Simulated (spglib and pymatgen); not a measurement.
```cif
data_Ni4O12Yb4
_chemical_formula_sum 'Yb4 Ni4 O12'
_space_group_name_H-M_alt 'Pnma'
_space_group_IT_number 62
_space_group_name_Hall '-P 2ac 2n'
_cell_length_a 5.39533
_cell_length_b 7.39560
_cell_length_c 5.18781
_cell_angle_alpha 90.000
_cell_angle_beta 90.000
_cell_angle_gamma 90.000
loop_
_atom_site_label
_atom_site_type_symbol
_atom_site_symmetry_multiplicity
_atom_site_Wyckoff_symbol
_atom_site_fract_x
_atom_site_fract_y
_atom_site_fract_z
_atom_site_occupancy
Yb1 Yb 4 c 0.06763 0.25000 0.48079 1
Ni1 Ni 4 a 0.00000 0.00000 0.00000 1
O1 O 8 d 0.29717 0.04253 0.19619 1
O2 O 4 c 0.01410 0.75000 0.08646 1
```

Task: How many optical modes are there at Γ, of which symmetry, and which show in IR and Raman spectra?

Result: Point group mmm, 20 atoms in the primitive cell, 60 modes. Γ = 7Ag + 5B1g + 7B2g + 5B3g + 8Au + 10B1u + 8B2u + 10B3u. Acoustic: B1u + B2u + B3u. IR active: 9B1u + 7B2u + 9B3u. Raman active: 7Ag + 5B1g + 7B2g + 5B3g. Silent: 8Au. (Labels as in phonopy's character tables, standard setting.)

Structure: Materials Project mp-19249, relaxed with DFT. Worked out with spglib and pymatgen to 0.01 Å.
